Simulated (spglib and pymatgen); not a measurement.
# Ti₆Al₁₆Rh₇: a form to analyse

The cell below is in an arbitrary setting: basis, origin, orientation and order of atoms are not standard.

```
CELL_PARAMETERS angstrom
      6.06357     6.06357    12.12714
      6.06357    12.12714     6.06357
      0.00000     0.00000    12.12714
ATOMIC_POSITIONS crystal
  Al 0.10266 0.47573 0.52971
  Al 0.02776 0.47573 0.82674
  Al 0.28904 0.84509 0.88078
  Al 0.62182 0.95657 0.52971
  Al 0.58350 0.47573 0.04887
  Al 0.10266 0.47573 0.28929
  Al 0.06434 0.99489 0.56803
  Al 0.28904 0.84509 0.19610
  Al 0.62182 0.95657 0.77013
  Al 0.39712 0.10637 0.45738
  Al 0.65840 0.47573 0.51142
  Al 0.39712 0.10637 0.14206
  Al 0.02776 0.47573 0.14206
  Al 0.58350 0.47573 0.80845
  Al 0.06434 0.99489 0.80845
  Al 0.65840 0.47573 0.19610
  Rh 0.34308 0.47573 0.16908
  Rh 0.34308 0.97573 0.66908
  Rh 0.34308 0.97573 0.16908
  Rh 0.84308 0.97573 0.66908
  Rh 0.84308 0.97573 0.16908
  Rh 0.84308 0.47573 0.66908
  Rh 0.84308 0.47573 0.16908
  Ti 0.63108 0.83173 0.20308
  Ti 0.98708 0.83173 0.84708
  Ti 0.34308 0.47573 0.49108
  Ti 0.34308 0.47573 0.84708
  Ti 0.69908 0.11973 0.49108
  Ti 0.05508 0.11973 0.13508
```

Q: Find the space group, the conventional cell and the occupied Wyckoff positions.

A: Cubic, point group m-3m, Pearson symbol cF116; the primitive cell holds 29 atoms. Sites, in one of the equivalent choices of origin:

Space group Fm-3m (No. 225); a = 12.1271 Å, b = 12.1271 Å, c = 12.1271 Å, α = 90.00°, β = 90.00°, γ = 90.00°

| atom | site | symmetry | x | y | z |
|---|---|---|---|---|---|
| Ti | 24e | 4m.m | 0.0000 | 0.0000 | 0.3220 |
| Al | 32f | .3m | 0.1202 | 0.1202 | 0.1202 |
| Al | 32f | .3m | 0.3423 | 0.3423 | 0.3423 |
| Rh | 4a | m-3m | 0.0000 | 0.0000 | 0.0000 |
| Rh | 24d | m.mm | 0.0000 | 0.2500 | 0.2500 |

Coordinates from mp-1194450 of the Materials Project (computed, not measured). (spglib and pymatgen; tolerance 0.01 Å.)
